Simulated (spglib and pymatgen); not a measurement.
# Cr$_{2}$CoS$_{4}$ structure problem

Space group Fd-3m, origin choice 1 (No. 227); a = 9.7800 Å, b = 9.7800 Å, c = 9.7800 Å, α = 90.00°, β = 90.00°, γ = 90.00°

| atom | site | symmetry | x | y | z |
|---|---|---|---|---|---|
| Cr | 16d | .-3m | 0.6250 | 0.6250 | 0.6250 |
| Co | 8a | -43m | 0.0000 | 0.0000 | 0.0000 |
| S | 32e | .3m | 0.3809 | 0.3809 | 0.3809 |

Q: Compute the powder pattern for neutron radiation (λ = 1.5401 Å).

A: Simulated powder pattern, neutron, λ = 1.5401 Å (kinematic, ideal powder, no thermal factors, coherent scattering alone; the 30 strongest lines at most, above 1 %, up to 2θ = 90°):

```json
[
 {"2θ (°)": "15.68", "I/Imax (%)": "9.3", "hkl": "(111)"},
 {"2θ (°)": "25.74", "I/Imax (%)": "5.5", "hkl": "(220)"},
 {"2θ (°)": "30.28", "I/Imax (%)": "33", "hkl": "(311)"},
 {"2θ (°)": "31.66", "I/Imax (%)": "6.1", "hkl": "(222)"},
 {"2θ (°)": "36.72", "I/Imax (%)": "56", "hkl": "(400)"},
 {"2θ (°)": "45.38", "I/Imax (%)": "3.5", "hkl": "(422)"},
 {"2θ (°)": "48.30", "I/Imax (%)": "27", "hkl": "(511)+(333)"},
 {"2θ (°)": "52.90", "I/Imax (%)": "100", "hkl": "(440)"},
 {"2θ (°)": "55.53", "I/Imax (%)": "5.3", "hkl": "(531)"},
 {"2θ (°)": "59.73", "I/Imax (%)": "2.0", "hkl": "(620)"},
 {"2θ (°)": "62.17", "I/Imax (%)": "9.7", "hkl": "(533)"},
 {"2θ (°)": "62.97", "I/Imax (%)": "5.0", "hkl": "(622)"},
 {"2θ (°)": "66.12", "I/Imax (%)": "27", "hkl": "(444)"},
 {"2θ (°)": "68.43", "I/Imax (%)": "5.6", "hkl": "(551)+(711)"},
 {"2θ (°)": "72.20", "I/Imax (%)": "4.2", "hkl": "(642)"},
 {"2θ (°)": "74.43", "I/Imax (%)": "20", "hkl": "(553)+(731)"},
 {"2θ (°)": "78.09", "I/Imax (%)": "28", "hkl": "(800)"},
 {"2θ (°)": "83.84", "I/Imax (%)": "2.7", "hkl": "(822)+(660)"},
 {"2θ (°)": "85.98", "I/Imax (%)": "19", "hkl": "(751)+(555)"},
 {"2θ (°)": "86.69", "I/Imax (%)": "3.0", "hkl": "(662)"},
 {"2θ (°)": "89.54", "I/Imax (%)": "56", "hkl": "(840)"}
]
```

Structure: Materials Project mp-21299, relaxed with DFT. Analysis: spglib and pymatgen, 0.01 Å.
